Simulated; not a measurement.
## How fast states decay through Y2Zn2P2SeO

A new crystal, Y2Zn2P2SeO: structure, gap and complex bands. It is built by putting Se for part of the O in the YZnPO structure of space group R-3m, with the volume rescaled by atomic radii. The parent structure comes from the Materials Project.

Method: LDA DFT, plane waves, PAW files, in the first sound run; inputs show where later runs differ.

The structure was built from a prototype and need not be the compound's stable phase.

## Step 1: The starting structure

It takes space group R3m (No. 160, trigonal). The conventional cell has a = 4.014 Å, b = 4.014 Å, c = 31.320 Å, α = 90.00°, β = 90.00°, γ = 120.00°. Y has 1 Se at 2.33 Å and 3 O at 2.39 Å and 3 P at 3.09 Å nearest. Nearest to Y lie 1 O at 2.33 Å and 3 Se at 2.39 Å and 3 P at 3.09 Å. Zn has 4 P at 2.45 to 2.64 Å nearest. Nearest to Zn lie 4 P at 2.45 to 2.64 Å. Nearest to P lie 4 Zn at 2.45 to 2.64 Å and 3 Y at 3.09 Å. P has 4 Zn at 2.45 to 2.64 Å and 3 Y at 3.09 Å nearest. It derives from YZnPO. Se for part of the O in the YZnPO structure of space group R-3m. Farther neighbours and most contacts between anions are not listed.

As a file:

```cif
data_structure
_symmetry_space_group_name_H-M 'P 1'
_symmetry_Int_Tables_number 1
_cell_length_a 10.6943
_cell_length_b 10.6943
_cell_length_c 10.6943
_cell_angle_alpha 21.633
_cell_angle_beta 21.633
_cell_angle_gamma 21.633
_cell_volume 145.67
loop_
_atom_site_label
_atom_site_type_symbol
_atom_site_fract_x
_atom_site_fract_y
_atom_site_fract_z
_atom_site_occupancy
Y1 Y 0.37982 0.37982 0.37982 1
Y2 Y 0.62018 0.62018 0.62018 1
Zn3 Zn 0.19622 0.19622 0.19622 1
Zn4 Zn 0.80378 0.80378 0.80378 1
P5 P 0.88809 0.88809 0.88809 1
P6 P 0.11191 0.11191 0.11191 1
Se7 Se 0.30528 0.30528 0.30528 1
O8 O 0.69472 0.69472 0.69472 1
```

## Step 2: Relaxing the new crystal

The substituted atoms don't fit the parent's cell, so cell and atoms relax together. A small smearing keeps the run stable in case the gap closes on the way.

The input, input.yaml:

```yaml
crystal:
  lattice:
    - [2.0069273835, 1.1587000651, 10.4401539714]
    - [-2.0069273835, 1.1587000651, 10.4401539714]
    - [0.0, -2.3174001303, 10.4401539714]
  atoms:
    - { symbol: "Y", position: [0.379817, 0.379817, 0.379817] }
    - { symbol: "Y", position: [0.620183, 0.620183, 0.620183] }
    - { symbol: Zn, position: [0.196223, 0.196223, 0.196223] }
    - { symbol: Zn, position: [0.803777, 0.803777, 0.803777] }
    - { symbol: P, position: [0.888093, 0.888093, 0.888093] }
    - { symbol: P, position: [0.111907, 0.111907, 0.111907] }
    - { symbol: Se, position: [0.305282, 0.305282, 0.305282] }
    - { symbol: O, position: [0.694718, 0.694718, 0.694718] }
kpoints:
  mp_grid: { grid: [6, 6, 6] }
scf:
  occupations: { method: gaussian, width: 0.03 }
hamiltonian:
  xc: lda
output:
  forces: true
  stress: true
relax:
  f_tol: 0.02
  max_steps: 60
  cell: {}
```

The run is started by

```
> dft run input.yaml --threads 2 --pin off --max-ram 4096MiB --backend cpu --events-out ev --progress --plain --runs-dir out
```

Numbers of over 12 decimals in the logs are rounded to 6 here.

The log of the run:

```text
basis.fft_grid_basis auto: the FFT boxes are laid along the combinations [[1, 0, -1], [0, 1, -1], [0, 0, 1]] of the cell's own vectors, 4.014, 4.014 and 10.694 Å long. The dense box has 27×27×72 points. Along the cell's own vectors, as sized, it would have 72×72×72, 7.11 times as many. Of the 6 symmetry operations that the crystal satisfies within crystal.symmetry.tolerance (time reversal apart; of a slab, those that [...]
Engine: dft, aarch64-unknown-linux-gnu
Pseudopotentials: kind: paw
Pseudopotential: Y, paw, valence charge 11, recommended cutoff 420 eV (normal), Y.paw
Pseudopotential: Zn, paw, valence charge 12, recommended cutoff 420 eV (normal), Zn.paw
Pseudopotential: P, paw, valence charge 5, recommended cutoff 420 eV (normal), P.paw
Pseudopotential: Se, paw, valence charge 16, recommended cutoff 420 eV (normal), Se.paw
Pseudopotential: O, paw, valence charge 6, recommended cutoff 420 eV (normal), O.paw
Functional definition: SPW92
  exchange = slater_x
  correlation = pw_c
Crystal: 8 atoms, lattice volume = 145.667 Å³
Basis set: ecut = 420 eV, 2855 PW (Γ), FFT grids on a1−a3, a2−a3, a3
Bands: 47, of which v1, the nominal top of the filled ones, is band 39 counted from 1 (38 counted from 0)
Symmetry: 6 space group operations
Space group: R3m (ITA 160), of the structure as read, at distance tolerance 5.3e-5 Å
k-points: 32 of 216 (time reversal used)
Non-local potential: Y, projectors of the file, l = 0: 3, l = 1: 2, l = 2: 2, l = 3: 1
Non-local potential: Zn, projectors of the file, l = 0: 2, l = 1: 2, l = 2: 3, l = 3: 1
Non-local potential: P, projectors of the file, l = 0: 2, l = 1: 2, l = 2: 2
Non-local potential: Se, projectors of the file, l = 0: 2, l = 1: 2, l = 2: 3, l = 3: 1
Non-local potential: O, projectors of the file, l = 0: 2, l = 1: 2, l = 2: 1
PAW form: soft (Blöchl's): semilocal exchange-correlation on the pseudo side does not see the compensation charge
PAW frozen core: Y, regenerated for the run's functional, and the local potential with it (the file was generated under x = pbe(κ = 0.804, μ = 0.219515), c = pbe(β = 0.066725))
PAW frozen core: Zn, regenerated for the run's functional, and the local potential with it (the file was generated under x = pbe(κ = 0.804, μ = 0.219515), c = pbe(β = 0.066725))
PAW frozen core: P, regenerated for the run's functional, and the local potential with it (the file was generated under x = pbe(κ = 0.804, μ = 0.219515), c = pbe(β = 0.066725))
PAW frozen core: Se, regenerated for the run's functional, and the local potential with it (the file was generated under x = pbe(κ = 0.804, μ = 0.219515), c = pbe(β = 0.066725))
PAW frozen core: O, regenerated for the run's functional, and the local potential with it (the file was generated under x = pbe(κ = 0.804, μ = 0.219515), c = pbe(β = 0.066725))
PAW one-centre angular grid: Y, 590 points (default); XC on 64 Gauss nodes
PAW one-centre angular grid: Zn, 590 points (default); XC on 64 Gauss nodes
PAW one-centre angular grid: P, 110 points (default); XC on 64 Gauss nodes
PAW one-centre angular grid: Se, 590 points (default); XC on 64 Gauss nodes
PAW one-centre angular grid: O, 110 points (default); XC on 64 Gauss nodes
Initial density: superposition of atomic densities (neutral atoms: chi_scale 0, normalization atom), corrected by the library's trained network
Initial wavefunctions: pseudopotential atomic-orbital guess
Functional: x = slater, c = lda
SCF iter   1: F=—  HF=-21379.991441 eV  |F-HF|=—  |Δ(HF+E_count)|=         —  Δρ=9.83e-3  dr2=1.33e-1  ethr=1.77e-3  ⟨swp⟩=8.9  Hψ=6858  notcnv=0
preconditioner: auto → Resta (q_TF=auto, 2.459 Å⁻¹)  ε∞=5.2  [insulator: Δε(μ)=0.539 eV  Ē_g=12.041 eV  σ=0.030 eV  W_gap=1.00  n_scr=44 (ndim 8)  ℏωp=24.6 eV  f_vac=0.013  D(μ)=0.00/eV (n_scr^D=0)  ε∞_Penn≈5.2]
SCF iter   2: F=—  HF=-21379.968595 eV  |F-HF|=—  |Δ(HF+E_count)|=   2.28e-2  Δρ=4.88e-3  dr2=2.42e-2  ethr=1.71e-4  ⟨swp⟩=2.5  Hψ=2780  notcnv=0  defer=88
SCF iter   3: F=—  HF=-21379.964247 eV  |F-HF|=—  |Δ(HF+E_count)|=   4.35e-3  Δρ=2.26e-3  dr2=5.59e-3  ethr=3.10e-5  ⟨swp⟩=2.0  Hψ=2412  notcnv=0  defer=88
SCF iter   4: F=—  HF=-21379.963231 eV  |F-HF|=—  |Δ(HF+E_count)|=   1.02e-3  Δρ=8.21e-4  dr2=8.59e-4  ethr=7.17e-6  ⟨swp⟩=1.8  Hψ=1549  notcnv=0  defer=88
SCF iter   5: F=—  HF=-21379.963073 eV  |F-HF|=—  |Δ(HF+E_count)|=   1.57e-4  Δρ=1.79e-4  dr2=4.02e-5  ethr=1.10e-6  ⟨swp⟩=2.0  Hψ=1804  notcnv=0  defer=88
SCF iter   6: F=—  HF=-21379.963074 eV  |F-HF|=—  |Δ(HF+E_count)|=   5.51e-7  Δρ=7.11e-5  dr2=6.00e-6  ethr=5.15e-8  ⟨swp⟩=2.0  Hψ=2169  notcnv=0  defer=88
SCF iter   7: F=—  HF=-21379.963072 eV  |F-HF|=—  |Δ(HF+E_count)|=   1.66e-6  Δρ=2.85e-5  dr2=1.07e-6  ethr=7.69e-9  ⟨swp⟩=2.0  Hψ=2162  notcnv=0  defer=88
SCF iter   8: F=—  HF=-21379.963072 eV  |F-HF|=—  |Δ(HF+E_count)|=   1.69e-7  Δρ=8.65e-6  dr2=1.58e-7  ethr=1.38e-9  ⟨swp⟩=2.0  Hψ=2118  notcnv=0  defer=88
SCF iter   9: F=-21379.963072 eV  HF=-21379.963072 eV  |F-HF|=1.76e-9  |Δ(HF+E_count)|=   2.37e-8  Δρ=3.10e-6  dr2=1.98e-8  ethr=1.28e-10  ⟨swp⟩=4.0  Hψ=5362  notcnv=0
SCF 1 converged in 9 iterations: F = -21379.963072 eV  dr2 = 1.98e-8
  greatest PAW one-centre occupation: 1.000 electrons in one spin orbital (limit 2), on the Se atom at site 6 (counted from 0), in its partial waves of l = 2
relax step   1: F+E_penalty+E_count = -21379.96307200 eV  Δ(F+E_penalty+E_count) = +0.000e0 eV  max|allowed force component| = 5.654e0 eV/Å  Δτ_max = 0.0000 Å  P = +7.190 GPa  Ω = 145.667 Å³  (9 SCF iters, dr2 threshold 1.00e-7 eV, accepted)
Crystal: 8 atoms, lattice volume = 148.156 Å³
Basis set: ecut = 420 eV, 2897 PW (Γ), FFT grids on a1−a3, a2−a3, a3
Initial density: handed on by an earlier stage of this run
Initial wavefunctions: those handed on with the density
iter 1 solved again at ethr=3.23e-4 eV; its pass at ethr=3.10e-3 eV (dr2=2.52e-1 eV) is discarded
SCF iter   1: F=—  HF=-21381.045328 eV  |F-HF|=—  |Δ(HF+E_count)|=         —  Δρ=1.09e-2  dr2=2.47e-1  ethr=3.23e-4  ⟨swp⟩=2.1  Hψ=7802  notcnv=0
preconditioner: auto → Resta (q_TF=auto, 2.452 Å⁻¹)  ε∞=5.2  [insulator: Δε(μ)=0.970 eV  Ē_g=11.952 eV  σ=0.030 eV  W_gap=1.00  n_scr=44 (ndim 8)  ℏωp=24.4 eV  f_vac=0.020  D(μ)=0.00/eV (n_scr^D=0)  ε∞_Penn≈5.2]
SCF iter   2: F=—  HF=-21380.988562 eV  |F-HF|=—  |Δ(HF+E_count)|=   5.68e-2  Δρ=5.07e-3  dr2=4.35e-2  ethr=3.17e-4  ⟨swp⟩=2.9  Hψ=2657  notcnv=0
SCF iter   3: F=—  HF=-21380.978651 eV  |F-HF|=—  |Δ(HF+E_count)|=   9.91e-3  Δρ=3.54e-3  dr2=1.68e-2  ethr=5.58e-5  ⟨swp⟩=2.8  Hψ=2674  notcnv=0
[...]
relax step   5: F+E_penalty+E_count = -21382.73255955 eV  Δ(F+E_penalty+E_count) = -5.967e-1 eV  max|allowed force component| = 8.587e-1 eV/Å  Δτ_max = 0.1950 Å  P = +0.983 GPa  Ω = 144.540 Å³  energy of the carried Pulay correction = +1.042e-3 eV  (9 SCF iters, dr2 threshold 8.00e-7 eV, accepted)
relax step   6: F+E_penalty+E_count = -21383.15582720 eV  Δ(F+E_penalty+E_count) = -4.233e-1 eV  max|allowed force component| = 4.982e-1 eV/Å  Δτ_max = 0.1824 Å  P = +0.647 GPa  Ω = 146.592 Å³  energy of the carried Pulay correction = -8.491e-4 eV  (10 SCF iters, dr2 threshold 8.00e-7 eV, accepted)
relax step   7: F+E_penalty+E_count = -21383.19584943 eV  Δ(F+E_penalty+E_count) = -4.002e-2 eV  max|allowed force component| = 2.870e-1 eV/Å  Δτ_max = 0.0586 Å  P = -0.078 GPa  Ω = 148.468 Å³  energy of the carried Pulay correction = -2.555e-3 eV  (8 SCF iters, dr2 threshold 8.00e-7 eV, accepted)
relax step   8: F+E_penalty+E_count = -21383.20534726 eV  Δ(F+E_penalty+E_count) = -9.498e-3 eV  max|allowed force component| = 7.747e-2 eV/Å  Δτ_max = 0.0190 Å  P = +0.128 GPa  Ω = 148.260 Å³  energy of the carried Pulay correction = -2.367e-3 eV  (6 SCF iters, dr2 threshold 8.00e-7 eV, accepted)
relax step   9: F+E_penalty+E_count = -21383.20477908 eV  Δ(F+E_penalty+E_count) = +5.682e-4 eV  max|allowed force component| = 1.444e-1 eV/Å  Δτ_max = 0.0190 Å  P = -0.167 GPa  Ω = 148.504 Å³  energy of the carried Pulay correction = -2.587e-3 eV  (7 SCF iters, dr2 threshold 3.75e-7 eV, rejected (line search))
relax step  10: F+E_penalty+E_count = -21383.20622099 eV  Δ(F+E_penalty+E_count) = -8.737e-4 eV  max|allowed force component| = 4.459e-2 eV/Å  Δτ_max = 0.0093 Å  P = -0.029 GPa  Ω = 148.424 Å³  energy of the carried Pulay correction = -2.515e-3 eV  (11 SCF iters, accepted)
relax step  11: F+E_penalty+E_count = -21383.20692568 eV  Δ(F+E_penalty+E_count) = -7.047e-4 eV  max|allowed force component| = 1.771e-2 eV/Å  Δτ_max = 0.0275 Å  P = -0.006 GPa  Ω = 148.500 Å³  energy of the carried Pulay correction = -2.584e-3 eV  (7 SCF iters, dr2 threshold 1.24e-7 eV, accepted)
relax step  12: F+E_penalty+E_count = -21383.22835592 eV  Δ(F+E_penalty+E_count) = -2.143e-2 eV  max|allowed force component| = 1.526e-2 eV/Å  Δτ_max = 0.0000 Å  P = +0.175 GPa  Ω = 148.500 Å³  stress off target by 5.38e-1 GPa  SCF on the basis re-selected at this cell (its energy is not comparable with the rows above)  (9 SCF iters)
relax step  13: F+E_penalty+E_count = -21383.22882602 eV  Δ(F+E_penalty+E_count) = -4.701e-4 eV  max|allowed force component| = 1.665e-2 eV/Å  Δτ_max = 0.0046 Å  P = -0.038 GPa  Ω = 148.974 Å³  energy of the carried Pulay correction = -4.624e-4 eV  (5 SCF iters, dr2 threshold 7.24e-7 eV, accepted)
iter 1 solved again at ethr=1.01e-6 eV; its pass at ethr=3.10e-3 eV (dr2=7.85e-4 eV) is discarded
SCF iter   1: F=—  HF=-21383.229382 eV  |F-HF|=—  |Δ(HF+E_count)|=         —  Δρ=5.27e-5  dr2=5.66e-7  ethr=1.01e-6  ⟨swp⟩=3.2  Hψ=10752  notcnv=0
eigensolver tolerance schedule: the retry pair's looser diagonalisation over-reported the residual by 1385.84 of it (diagonalisation noise at 0.82 of the residual, at the tolerance the schedule requests for it); recorded, not acted on — ethr = c·dr2/N_el stays at c = 1.0e-1
preconditioner: auto → Resta (q_TF=auto, 2.449 Å⁻¹)  ε∞=5.0  [insulator: Δε(μ)=0.365 eV  Ē_g=12.184 eV  σ=0.030 eV  W_gap=1.00  n_scr=44 (ndim 8)  ℏωp=24.3 eV  f_vac=0.018  D(μ)=0.00/eV (n_scr^D=0)  ε∞_Penn≈5.0]
SCF iter   2: F=—  HF=-21383.229385 eV  |F-HF|=—  |Δ(HF+E_count)|=   2.92e-6  Δρ=2.68e-5  dr2=2.13e-7  ethr=7.25e-10  ⟨swp⟩=3.0  Hψ=3107  notcnv=0
SCF iter   3: F=—  HF=-21383.229386 eV  |F-HF|=—  |Δ(HF+E_count)|=   6.15e-7  Δρ=1.30e-5  dr2=8.36e-8  ethr=2.74e-10  ⟨swp⟩=2.0  Hψ=1984  notcnv=0
SCF iter   4: F=—  HF=-21383.229386 eV  |F-HF|=—  |Δ(HF+E_count)|=   1.52e-7  Δρ=2.54e-6  dr2=9.56e-9  ethr=1.07e-10  ⟨swp⟩=2.0  Hψ=2199  notcnv=0
SCF iter   5: F=—  HF=-21383.229386 eV  |F-HF|=—  |Δ(HF+E_count)|=   4.47e-9  Δρ=2.36e-6  dr2=1.65e-9  ethr=1.23e-11  ⟨swp⟩=2.0  Hψ=2752  notcnv=0
SCF iter   6: F=—  HF=-21383.229386 eV  |F-HF|=—  |Δ(HF+E_count)|=   5.82e-9  Δρ=8.65e-7  dr2=8.56e-10  ethr=2.12e-12  ⟨swp⟩=2.0  Hψ=2344  notcnv=0
SCF iter   7: F=-21383.229386 eV  HF=-21383.229386 eV  |F-HF|=3.64e-12  |Δ(HF+E_count)|=  1.82e-11  Δρ=9.69e-8  dr2=1.47e-11  ethr=1.00e-12  ⟨swp⟩=3.8  Hψ=6552  notcnv=0
SCF 14 converged in 7 iterations: F = -21383.229386 eV  dr2 = 1.47e-11
relax step  14: F+E_penalty+E_count = -21383.22938570 eV  Δ(F+E_penalty+E_count) = -5.597e-4 eV  max|allowed force component| = 1.652e-2 eV/Å  Δτ_max = 0.0000 Å  P = -0.038 GPa  Ω = 148.974 Å³  stress off target by 4.15e-2 GPa  SCF on the basis re-selected at this cell (its energy is not comparable with the rows above)  (7 SCF iters)
basis re-selected at this cell: Δ(F+E_penalty+E_count) = -5.597e-4 eV, ΔP = -0.000 GPa vs the last step (what re-selecting the basis moved, of the pressure what is left beyond the Pulay correction that the steps carried, after the strain that the cell walked since its last selection, with what the two solves' SCF thresholds leave and, on support functions, any second-order correction that the steps lacked; it is no m [...]
SCF converged after 7 iterations
Free energy (F): -21383.229386 eV
Harris-Foulkes:  -21383.229386 eV  (|F-HF|=3.64e-12)
Internal energy: -21383.229386 eV  (E = F + TS)
E sigma→0 (E₀):  -21383.229386 eV
Fermi energy:    9.832223 eV
--- Per-component energies (eV) ---
  E_band       = -482.333218
  E_kinetic    = 1317.339890
  E_local      = -7720.726843  (includes V_loc(G=0)·N_el)
  E_nonlocal   = 866.581681
  E_hartree    = 3310.264426
  E_xc         = -920.875860
  E_vxc        = -827.759017  (∫ρ·V_xc dr)
  E_paw        = -12009.218622  (= ΣΔE_a)
  E_vpaw       = -738.299052  (= ΣTr[D̂ρ^β])
  E_aug_tail   = 0.001185  (compensation charges beyond the density's cutoff)
  E_ewald      = -6232.917685
  E_core_change = 6.322441  (= ΣΔE_core)
  E_smearing   = -0.000000  (= −TS)
  E_closure    = -0.000000  (closes the sum)
  Σ components = -21383.229386   (vs F -21383.229386, Δ=0.00e0)
--- Forces (eV/Å), atoms counted from 1 ---
  atom   1  Y      0.00000000    -0.00000000     0.01652308
  atom   2  Y      0.00000000     0.00000000    -0.00991955
  atom   3  Zn     0.00000000     0.00000000    -0.01628587
  atom   4  Zn     0.00000000     0.00000000    -0.00178620
  atom   5  P      0.00000000    -0.00000000     0.00337969
  atom   6  P     -0.00000000    -0.00000000     0.01412868
  atom   7  Se     0.00000000    -0.00000000     0.00142761
  atom   8  O      0.00000000     0.00000000    -0.00746958
  max |Σ_I F_I| component: 2.13e-6 eV/Å
--- Stress (GPa, compression-positive) ---
       -0.041472       0.000000       0.000000
        0.000000      -0.041472      -0.000000
        0.000000      -0.000000      -0.032281
  P = ⅓ Tr σ = -0.0384 GPa (-0.384 kbar)
--- Relaxed structure (12 steps of the walk, 11 accepted, 2 SCFs on fresh bases) ---
  F+E_penalty+E_count = -21383.22938570 eV   max|allowed force component| = 1.652e-2 eV/Å   (the final SCF, on the basis selected at the relaxed cell)
  cell:  # Å, volume = 148.9743 Å³
    - [1.926680, 1.112369, 11.585148]
    - [-1.926680, 1.112369, 11.585148]
    - [0, -2.224739, 11.585148]
  atoms:
    - { symbol: Y, position: [0.390840, 0.390840, 0.390840] }
    - { symbol: Y, position: [0.595221, 0.595221, 0.595221] }
    - { symbol: Zn, position: [0.188819, 0.188819, 0.188819] }
    - { symbol: Zn, position: [0.800584, 0.800584, 0.800584] }
    - { symbol: P, position: [0.879467, 0.879467, 0.879467] }
    - { symbol: P, position: [0.119807, 0.119807, 0.119807] }
    - { symbol: Se, position: [0.307780, 0.307780, 0.307780] }
    - { symbol: O, position: [0.717481, 0.717481, 0.717481] }
```

Elapsed: 2.4 min, on 2 threads of Arm Neoverse V2, shared host; peak memory 0.5 GiB; 4.8 min of CPU time.

Relaxation path:

```csv
step,energy less that of the first step (eV),largest force component (eV/Å),pressure (GPa),volume (Å³)
1,0.0000,5.6535,7.19,145.67
2,-1.0123,1.8887,1.58,148.16
3,-1.5988,1.9394,0.38,147.41
4,-2.1728,1.4929,0.51,145.69
5,-2.7695,0.8587,0.98,144.54
6,-3.1928,0.4982,0.65,146.59
7,-3.2328,0.2870,-0.08,148.47
8,-3.2423,0.0775,0.13,148.26
9,-3.2417,0.1444,-0.17,148.50
10,-3.2431,0.0446,-0.03,148.42
11,-3.2439,0.0177,-0.01,148.50
12*,-3.2653,0.0153,0.17,148.50
13,-3.2658,0.0167,-0.04,148.97
14*,-3.2663,0.0165,-0.04,148.97
```

Relaxation steps marked * repeat the geometry before them on a plane-wave basis chosen anew for their cell, so energy and pressure can jump there. Relaxation step 9 was tried and not accepted.

Forces are held to the 6 operations that the run works with; a distortion that breaks them can't arise in this run.

```csv
"conventional cell, symmetrised",before,after,change
a (Å),4.014,3.853,-4.0 %
b (Å),4.014,3.853,-4.0 %
c (Å),31.320,34.755,+11.0 %
volume (Å³/atom),18.21,18.62,+2.3 %
```

The atoms that moved most (Å, as changes of fractional coordinates times the final cell):

```csv
atom,dx,dy,dz,length
Y2,0.000,0.000,-0.868,0.868
O8,0.000,0.000,0.791,0.791
Y1,0.000,0.000,0.383,0.383
P5,0.000,0.000,-0.300,0.300
P6,0.000,0.000,0.275,0.275
Zn3,0.000,0.000,-0.257,0.257
Zn4,0.000,0.000,-0.111,0.111
Se7,0.000,0.000,0.087,0.087
```

Final coordinates:

```
Y Zn P Se O
1.0
     1.92668    1.11237   11.58515
    -1.92668    1.11237   11.58515
     0.00000   -2.22474   11.58515
Y Zn P Se O
2 2 2 1 1
Direct
  0.39084 0.39084 0.39084
  0.59522 0.59522 0.59522
  0.18882 0.18882 0.18882
  0.80058 0.80058 0.80058
  0.87947 0.87947 0.87947
  0.11981 0.11981 0.11981
  0.30778 0.30778 0.30778
  0.71748 0.71748 0.71748
```

This step gave:

```
free energy  : -21383.2294 eV
Fermi energy : 9.832 eV
pressure     : -0.03841 GPa
```

The largest force component on a free atom ends at 0.017 eV/Å.

(Part 1 of 3 ends here.)

[Logs are printed without paths, hosts, clocks, repeated set-up lines and the standing remarks that a program may print on its own settings, such as how far it seeks lower states.]

[Hosts, paths, dates, database ids (printed as entryN), source tags and the programs' standing remarks are cut or masked in the printed files.]

[New means built here by substitution; the compound itself may be known and measured.]
